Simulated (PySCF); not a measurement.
Gas-phase reaction: GeSe + 5 H → H2Se + GeH3

Energies from PySCF, thermal terms from the rigid-rotor harmonic-oscillator model, ideal gas at 1 bar. † marks an energy on the PBE0/def2-TZVP geometry and frequencies; other levels use their own. MP2 and CCSD(T) freeze the core. 6-31G* has spherical d functions here. Open shells (unrestricted): H (multiplicity 2), GeH3 (multiplicity 2); the rest are closed-shell singlets. B3LYP is the form with VWN-RPA correlation. Ge, Se: all electrons, no relativistic terms. GeH3: computed as isolated molecules; such fragments, hydroxides, amides, oligomers or adducts are transient or little studied in the gas. MP2 isn't extrapolated to the basis-set limit. CCSD(T) isn't extrapolated to the basis-set limit.

```tsv
level	ΔH°(298 K), kJ
B3LYP/6-31G*	[?]
B3LYP/def2-TZVP†	-978
CCSD(T)/def2-SVP†	-937
HF/6-31G*	-758
MP2/def2-SVP†	-877
MP2/def2-TZVPP†	-918
PBE0/def2-QZVP†	-956
PBE0/def2-TZVP	[?]
r2SCAN/def2-TZVP†	-977
LDA/def2-TZVP†	[?]
ωB97M-V/def2-TZVP†	[?]
```

Problem. Complete the blanks.

Solution. 
- B3LYP/6-31G*, ΔH°(298 K), kJ: -965
- PBE0/def2-TZVP, ΔH°(298 K), kJ: -952
- LDA/def2-TZVP†, ΔH°(298 K), kJ: -1061
- ωB97M-V/def2-TZVP†, ΔH°(298 K), kJ: -983
